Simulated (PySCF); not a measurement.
Gas-phase reaction: 3 C4H6 (butadiene) = 4 C3H4 (propyne) + 2 H

Energies from PySCF, thermal terms from the rigid-rotor harmonic-oscillator model, ideal gas at 1 bar. The comparison is the NASA 1993 polynomial table, which mixes measured and estimated data. † marks an energy on the PBE0/def2-TZVP geometry and frequencies; other levels use their own. MP2 freezes the core. 6-31G* has spherical d functions here. Open shells (unrestricted): H (multiplicity 2); the rest are closed-shell singlets. MP2 isn't extrapolated to the basis-set limit.

Levels: a) PBE/def2-TZVP†; b) MP2/def2-SVP†; c) r2SCAN/def2-TZVP†; d) HF/6-31G*.

Question: Order the levels by the distance of their ΔH°(298 K) from the table for this reaction, closest first.

Answer: a (+11 kJ), c (+31 kJ), b (-65 kJ), d (-113 kJ)

The table gives 844 kJ. The order holds for this reaction alone, and for the 1993 entries, some of which have been revised since.
